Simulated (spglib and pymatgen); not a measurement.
Space group Ibam (No. 72); a = 7.695 Å, b = 9.970 Å, c = 10.881 Å, α = β = γ = 90.00°

```
atom  site  symmetry       x       y       z
----  ----  --------  ------  ------  ------
Nd      4a       222  0.0000  0.0000  0.2500
Hf      8j       ..m  0.3672  0.1806  0.0000
F      16k         1  0.2365  0.0764  0.1292
F       4d     ..2/m  0.0000  0.5000  0.0000
F       8j       ..m  0.1307  0.2806  0.0000
F      16k         1  0.1025  0.1855  0.3634
```

Task: What layers does a cut along (100) meet, and what is the surface unit cell?

Result: Surface mesh 9.970 Å × 10.881 Å, angle 90.0°, area 108.49 Å². The stacking repeats (up to a lateral shift) every 3.848 Å. Layers (atoms within 0.1 Å grouped), per mesh:

```
layer  height (Å)   atoms  formal charge  gap to next (Å)
-----  ----------  ------  -------------  ---------------
1            0.01  Hf2 F2             +6             0.23
2            0.23      F4             -4             0.79
3            1.02  F2 Nd2             +4             0.79
4            1.81      F4             -4             0.23
5            2.04  F2 Hf2             +6             0.81
6            2.84      F4             -4             0.21
7            3.05      F4             -4             0.81
```

With formal charges Nd +3, Hf +4, F -1: the layers are charged, but a repeat unit that starts at layer 7 has no dipole, Tasker type II (non-polar for that cut).

The structure is the DFT-relaxed one (GGA, GGA+U or r2SCAN) of Materials Project entry mp-1209873. Worked out with spglib and pymatgen to 0.01 Å.
